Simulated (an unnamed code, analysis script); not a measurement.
# LiMnO2: moments against volume, part 2 of 2

Aim: follow the moments and energy of LiMnO2 as the cell is scaled, from three starts.

unnamed code; LDA with U = 4 eV on Mn d, PAW set soft_2 (files made for PBE).

So far, largest spin moment in the atom's sphere (μB): step 3 (factor 0.7, typed moments) 2.87; step 4 (factor 0.7, starting moments cut to 30 %) 2.87; step 5 (scale 0.86) 3.11; step 6 (scale 1) 3.29.

In doubt: warnings of the run leave room for a lower electronic state (analysis script), so energies may not be the lowest and differences between runs may mislead.

## Step 7: Factor 1.15, typed moments

Level of this step: unnamed-code DFT, collinear, cell scaled evenly; LDA+U, PAW default (unnamed code).

Input file input.yaml:

```yaml
crystal:
  lattice:
    - [2.85010391, -1.47193807, 0.0]
    - [2.85010391, 1.47193807, 0.0]
    - [-2.48060262, 0.0, 5.03546384]
  atoms:
    - { symbol: Li, position: [0.5, 0.5, 0.5] }
    - { symbol: Mn, position: [0.0, 0.0, 0.0], spin: 4.5 }
    - { symbol: O, position: [0.72637246, 0.72637246, 0.23376538] }
    - { symbol: O, position: [0.27362754, 0.27362754, 0.76623462] }
magnetization:
  spin_polarized: true
kpoints:
  mp_grid: { grid: [7, 7, 4] }
hamiltonian:
  xc: lda
  hubbard: { sites: [{ species: Mn, l: d, u_eff: 4.0 }] }
scf:
  occupations: { method: fermi_dirac, width: 0.05 }
  max_iter: 120
  convergence: { dr2_threshold: 1.0e-08 }
basis:
  ecutwfc: 420.0
output:
  stress: true
```

On the command line:

```bash
$ dft run input.yaml --threads 1 --pin off --max-ram 2048MiB --backend cpu --events-out ev --progress --plain --runs-dir out
```

Numbers of over 12 decimals in the logs are rounded to 6 here.

What it wrote:

```text
[...]
Crystal: 4 atoms, lattice volume = 42.249 Å³
Basis set: ecut = 420 eV, 835 PW (Γ)
Bands: 22, of which v1, the nominal top of the filled ones, is band 15 counted from 1 (14 counted from 0)
Symmetry: 4 space group operations
[...]
k-points: 60 of 196
[...]
Internal energy: -5153.335634 eV  (E = F + TS)
E sigma→0 (E₀):  -5153.335639 eV
Entropy (-TS):   -0.000009 eV (-0.002 meV/atom)
Fermi energy:    7.235749 eV
[...]
--- Stress (GPa, compression-positive) ---
      -15.891903       0.000000      -4.425745
        0.000000     -24.955496       0.000000
       -4.425746       0.000000     -19.693904
  P = ⅓ Tr σ = -20.1804 GPa (-201.804 kbar)
Occupation matrices written to <dir>
[key lines of the parts left out:]
SCF converged after 14 iterations
Magnetization: 4.0000 μB (17.0000 up, 13.0000 down)
Free energy (F): -5153.335644 eV
```

The job ended after 5.2 s (1 thread of Intel Xeon 6975P-C (Granite Rapids), shared host; peak memory 0.47 GiB).

It ends ferromagnetic, with 3.49 μB on the largest site.

Between step 3 and this run (scale 1.15) the value for the largest spin moment in the atom's sphere moves from 2.87 μB to 3.49 μB (+22 %).

## Step 8: Factor 1.25, no spin

input.yaml, the sections that differ from step 7:

```yaml
crystal:
  lattice:
    - [2.93043045, -1.51342277, 0.0]
    - [2.93043045, 1.51342277, 0.0]
    - [-2.55051523, 0.0, 5.17738195]
  atoms:
    - { symbol: Li, position: [0.5, 0.5, 0.5] }
    - { symbol: Mn, position: [0.0, 0.0, 0.0] }
    - { symbol: O, position: [0.72637246, 0.72637246, 0.23376538] }
    - { symbol: O, position: [0.27362754, 0.27362754, 0.76623462] }
# kpoints, hamiltonian, scf, basis, output: as in step 7
# magnetization: removed
```

What it wrote:

```text
[...]
Crystal: 4 atoms, lattice volume = 45.923 Å³
Basis set: ecut = 420 eV, 895 PW (Γ)
Bands: 19, of which v1, the nominal top of the filled ones, is band 15 counted from 1 (14 counted from 0)
Symmetry: 4 space group operations
[...]
k-points: 60 of 196
[...]
Free energy (F): -5149.461606 eV
[...]
Internal energy: -5149.461604 eV  (E = F + TS)
E sigma→0 (E₀):  -5149.461605 eV
Entropy (-TS):   -0.000002 eV (-0.000 meV/atom)
Fermi energy:    6.026710 eV
[...]
--- Stress (GPa, compression-positive) ---
      -30.178218       0.000000      -0.838651
        0.000000     -38.917432      -0.000000
       -0.838657      -0.000000     -31.795453
  P = ⅓ Tr σ = -33.6304 GPa (-336.304 kbar)
Occupation matrices written to <dir>
[key lines of the parts left out:]
SCF converged after 27 iterations
```

Wall time 4.9 s (1 thread); peak memory 0.42 GiB.

This is the reference without moments at this size.

18 more runs differ from these in the same keys alone and are tabled below.

## Step 9: A run with settings changed

A test of how the program answers to a changed input.

input.yaml, the sections that differ from step 8:

```yaml
crystal:
  lattice:
    - [2.41542799, -1.2474494, 0.0]
    - [2.41542799, 1.2474494, 0.0]
    - [-2.10228019, 0.0, 4.26749363]
  atoms:
    - { symbol: Li, position: [0.5, 0.5, 0.5] }
    - { symbol: Mn, position: [0.0, 0.0, 0.0], spin: 4.5 }
    - { symbol: O, position: [0.72637246, 0.72637246, 0.23376538] }
    - { symbol: O, position: [0.27362754, 0.27362754, 0.76623462] }
magnetization:
  spin_polarized: true
scf:
  occupations: { method: fermi_dirac, width: 0.3 }
  max_iter: 120
  convergence: { dr2_threshold: 1.0e-08 }
  n_extra_bands: 0
# kpoints, hamiltonian, basis, output: as in step 8
```

What it wrote:

```text
Error: inconsistent input (scf.n_extra_bands): n_bands = 15 cannot host the net starting moment |Σ_I m_I| = 4.5000 μB: with N_el = 30 the majority spin channel must hold (N_el + |M|)/2 = 17.2500 electrons at no more than one per band — at least 18 bands (15 bands cap the reachable moment at 2·n_bands − N_el = 0.0000 μB); raise scf.n_extra_bands until at least 18 bands are solved (omitted, it auto-derives to 23)
```

It took 0.12 s on 1 thread; peak memory 0.1 GiB.

The run ended with an error.

The program's message: “Error: inconsistent input (scf.n_extra_bands): n_bands = 15 cannot host the net starting moment |Σ_I m_I| = 4.5000 μB: with N_el = 30 the majority spin channel must hold (N_el + |M|)/2 = 17.2500 elect …”

The change that led to it: scf.n_extra_bands = 0 and scf.occupations = {"method": "fermi_dirac", "width": 0.3}.

## Step 10: All sizes

| factor | E typed (meV/atom) | E small | E no spin | largest moment, typed (μB) | small | state, typed | state, small |
| --- | --- | --- | --- | --- | --- | --- | --- |
| 0.7 | 711.2 | 711.2 | 1021.2 | 2.87 | 2.87 | ferromagnetic | ferromagnetic |
| 0.78 | 292.2 | 292.2 | 742.4 | 2.99 | 2.99 | ferromagnetic | ferromagnetic |
| 0.86 | 82.1 | 82.1 | 636.8 | 3.11 | 3.11 | ferromagnetic | ferromagnetic |
| 0.93 | 7.6 | 7.6 | 634.1 | 3.20 | 3.20 | ferromagnetic | ferromagnetic |
| 1 | 0.0 | 0.0 | 685.5 | 3.29 | 3.29 | ferromagnetic | ferromagnetic |
| 1.07 | 37.4 | 37.4 | 772.6 | 3.38 | 3.38 | ferromagnetic | ferromagnetic |
| 1.15 | 116.0 | 116.0 | 900.3 | 3.49 | 3.49 | ferromagnetic | ferromagnetic |
| 1.25 | 246.3 | 246.3 | 1084.5 | 3.63 | 3.63 | ferromagnetic | ferromagnetic |

## Step 11: What came out

| Item | Value |
| --- | --- |
| lowest run | factor 1, typed moments |
| largest moment, typed start | 2.87 μB at 0.7 to 3.63 μB at 1.25 |
| gain by magnetism | 310.0 to 838.2 meV/atom |

**Reading.** From a factor of 0.7 to 1.25 the largest moment goes from 2.9 to 3.63 μB. Site moments are taken in spheres that grow with the cell, while the cell's net moment stays at 4.00 μB. Both magnetic starts, which share one pattern of signs, end on one state at every size; other orders were not tried. Without spin the lowest energy lies at 0.93, under the magnetic state's 1: moments expand the cell. The cell's shape and the atoms were not relaxed. The 24 scaled-cell runs took 3 min of wall time, added up. Under a U each run can settle in its own orbital filling.

[Logs and program files are shortened in this print: banners, set-up blocks, solver, clock and traceback lines can be left out without a mark of their own.]

[Logs are printed without paths, hosts, clocks, repeated set-up lines and the standing remarks that a program may print on its own settings, such as how far it seeks lower states.]

[Hosts, paths, dates, database ids (printed as entryN), source tags and the programs' standing remarks are cut or masked in the printed files.]

[Where the input sets lower_state_search to off, the program did not look for lower states, so one may exist.]
